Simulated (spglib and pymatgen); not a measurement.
```
CsFe(MoO4)2
1.0
    5.69985     0.00000     0.00000
   -2.84993     4.93621     0.00000
    0.00000     0.00000     8.33992
Cs Fe Mo O
1 1 2 8
Cartesian
  0.00000   0.00000   4.16996
  0.00000   0.00000   0.00000
  0.00000   3.29081   1.72837
  2.84993   1.64540   6.61155
  0.00000   3.29081   3.47992
  2.84993   1.64540   4.86000
 -0.34373   1.59770   1.19019
  3.19365   3.33851   7.14973
  1.63814   3.83968   1.19019
  1.21179   1.09653   7.14973
 -1.29441   4.43504   1.19019
  4.14433   0.50117   7.14973
```

Task: Give the reciprocal lattice vectors (with 2π) and the volume of the Brillouin zone.

Result: rows in 1/Å:
```
1.1023  0.6364  0.0000
0.0000  1.2729  0.0000
0.0000  0.0000  0.7534
```

Zone volume 1.057 Å⁻³.

Task: Reduce the Γ-centred 6×6×4 Monkhorst–Pack mesh by symmetry and time reversal: how many points are left?

Result: 30 of 144.

Task: Give a standard band path and its points in this reciprocal basis.

Result: Several could match; the one computed here: the path of Hinuma et al. (seekpath, lattice type hP1): Γ–M, M–K, K–Γ, Γ–A, A–L, L–H, H–A, L–M, H–K, K–H_2.

| point | k1 | k2 | k3 |
|---|---|---|---|
| Γ | 0.0000 | 0.0000 | 0.0000 |
| M | 0.5000 | 0.0000 | 0.0000 |
| K | 0.3333 | 0.3333 | 0.0000 |
| A | 0.0000 | 0.0000 | 0.5000 |
| L | 0.5000 | 0.0000 | 0.5000 |
| H | 0.3333 | 0.3333 | 0.5000 |
| H_2 | 0.3333 | 0.3333 | -0.5000 |

The structure is the DFT-relaxed one (GGA, GGA+U or r2SCAN) of Materials Project entry mp-1095445. By spglib and pymatgen, symprec 0.01 Å.
